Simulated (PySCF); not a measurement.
H5Ge2, charge +1, singlet, geometry from GFN2-xTB (a state made from the parent by changing its charge), with bond 4-1 at 1.25 times its length; PBE0/STO-3G in PySCF.

Here is a job for PySCF.
```python
from pyscf import gto, scf, dft

mol = gto.Mole()
mol.atom = '''
    Ge    1.244633   -0.129807   -0.002017
    Ge   -1.234448    0.129426    0.001698
    H     2.342562    0.963591   -0.010808
    H     2.294351   -1.757676    0.007022
    H    -1.630317   -0.330293    1.376492
    H    -1.439876    1.596060   -0.257142
    H    -1.682693   -0.785066   -1.103559
'''
mol.basis = 'sto-3g'
mol.charge = 1
mol.spin = 0
mol.verbose = 5
mol.build()

mf = dft.RKS(mol)
mf.xc = 'pbe0'
mf.kernel()
mo_i, mo_e, stable_i, stable_e = mf.stability(internal=True, external=True, return_status=True, nroots=6, tol=1e-6)
print('internally stable:', stable_i, ' externally stable:', stable_e)
if not stable_e:
    umf = mf.to_uhf() if not hasattr(mf, 'xc') else mf.to_uks()
    umf.scf_summary = {}
    umf.kernel(umf.make_rdm1(mo_e, umf.mo_occ))
```

What the program printed (banner, timings and long lists left out):

```
PySCF version 2.14.0

[INPUT] verbose = 5
[INPUT] max_memory = 4000
[INPUT] num. atoms = 7
[INPUT] num. electrons = 68
[INPUT] charge = 1
[INPUT] spin (= nelec alpha-beta = 2S) = 0
[INPUT] symmetry False subgroup None
[INPUT] Mole.unit = angstrom
[INPUT] Symbol           X                Y                Z      unit          X                Y                Z       unit  Magmom
[...]
[INPUT] ---------------- BASIS SET ----------------
[INPUT] l, kappa, [nprim/nctr], expnt,             c_1 c_2 ...
[INPUT] H
[...]
                                0.62391373        0.53532814
                                0.1688554         0.44463454
[INPUT] Ge
[...]
                                400.0741292       0.5353281423
                                108.2756726       0.4446345422
[...]
                                41.91853304       0.3995128261
                                13.63320795       0.7001154689
[...]
                                4.33043264        0.2175436044
                                1.670815538       0.9166769611
[...]
                                0.363834215       0.0196064117
                                0.1606730254      1.131034442
[...]
                                41.91853304       0.6076837186
                                13.63320795       0.3919573931
[...]
                                4.33043264        0.5777664691
                                1.670815538       0.4846460366
[...]
                                0.363834215       0.5715227604
                                0.1606730254      0.5498949471
[...]
                                4.33043264        0.6555473627
                                1.670815538       0.286573259

nuclear repulsion = 297.142013815369
number of shells = 21
number of NR pGTOs = 123
number of NR cGTOs = 41
basis = sto-3g
ecp = {}

******** <class 'pyscf.dft.rks.RKS'> ********
method = RKS
initial guess = minao
damping factor = 0
level_shift factor = 0
DIIS = <class 'pyscf.scf.diis.CDIIS'>
diis_start_cycle = 1
diis_space = 8
diis_damp = 0
SCF conv_tol = 1e-09
SCF conv_tol_grad = None
SCF max_cycles = 50
direct_scf = True
direct_scf_tol = 1e-13
XC library pyscf.dft.libxc version 7.1.2
    S. Lehtola, C. Steigemann, M. J. T. Oliveira, and M. A. L. Marques,  SoftwareX 7, 1–5 (2018)
XC functionals = pbe0
    C. Adamo and V. Barone,  J. Chem. Phys. 110, 6158 (1999)
    M. Ernzerhof and G. E. Scuseria,  J. Chem. Phys. 110, 5029 (1999)
radial grids:
[...]
converged SCF energy = -4108.39002594734
<class 'pyscf.dft.rks.RKS'> wavefunction is stable in the internal stability analysis
<class 'pyscf.dft.rks.RKS'> wavefunction is stable in the real -> complex stability analysis
[...]
Old state -> New state
    0     ->     1
davidson 1 2  |r|= 0.455  e= [0.20228388 0.30688962]  max|de|= 0.202  lindep= 0.981
Old state -> New state
    0     ->     1
    0     ->     2
    1     ->     3
davidson 2 4  |r|= 0.472  e= [0.1167097  0.14556108 0.22384635 0.3164099 ]  max|de|= 0.146  lindep= 0.822
Old state -> New state
    0     ->     2
    2     ->     3
    1     ->     4
    2     ->     5
davidson 3 8  |r|= 0.116  e= [0.08200799 0.10605571 0.13392079 0.13829599 0.15389963 0.22323258]  max|de|= 0.138  lindep= 0.887
Old state -> New state
    1     ->     4
    4     ->     5
davidson 4 14  |r|= 0.0649  e= [0.07769521 0.08945018 0.12186219 0.12789475 0.1365904  0.147693  ]  max|de|= 0.137  lindep= 0.844
Old state -> New state
    3     ->     4
    4     ->     5
davidson 5 20  |r|= 0.0935  e= [0.07709881 0.08724784 0.10888217 0.11547998 0.12333718 0.13327699]  max|de|= 0.115  lindep= 0.878
Old state -> New state
    4     ->     5
davidson 6 26  |r|= 0.149  e= [0.07698285 0.08628352 0.09725689 0.10763857 0.11367075 0.12142528]  max|de|= -0.0116  lindep= 0.802
davidson 7 32  |r|= 0.0483  e= [0.076974   0.08559402 0.09648544 0.0976352  0.09876675 0.11552093]  max|de|= -0.0149  lindep= 0.78
[...]
davidson 8 6  |r|= 0.0483  e= [0.076974   0.08559402 0.09648544 0.0976352  0.09876675 0.11552093]  max|de|= -1.94e-16  lindep= 0.994
davidson 9 11  |r|= 0.0256  e= [0.07697361 0.08553493 0.09607473 0.09702799 0.09742623 0.11523364]  max|de|= -0.00134  lindep= 0.727
davidson 10 16  |r|= 0.00469  e= [0.07697359 0.08553154 0.09595399 0.09699146 0.09729789 0.11520321]  max|de|= -0.000128  lindep= 0.788
[...]
davidson 11 21  |r|= 0.0018  e= [0.07697359 0.08553133 0.09594458 0.09698847 0.0972906  0.11519615]  max|de|= -9.41e-06  lindep= 0.674
[...]
davidson 12 25  |r|= 0.00101  e= [0.07697359 0.08553131 0.09594279 0.09698792 0.09728915 0.11519029]  max|de|= -5.86e-06  lindep= 0.824
[...]
davidson 13 28  |r|= 0.00051  e= [0.07697359 0.08553131 0.09594263 0.09698787 0.097289   0.11518912]  max|de|= -1.17e-06  lindep= 0.821
[...]
converged 14 6  |r|= 0.00051  e= [0.07697359 0.08553131 0.09594263 0.09698787 0.097289   0.11518912]  max|de|= -1.76e-15
rhf_external: lowest eigs of H = [0.07697359 0.08553131 0.09594263 0.09698787 0.097289   0.11518912]
<class 'pyscf.dft.rks.RKS'> wavefunction is stable in the RHF/RKS -> UHF/UKS stability analysis
internally stable: True  externally stable: True
```
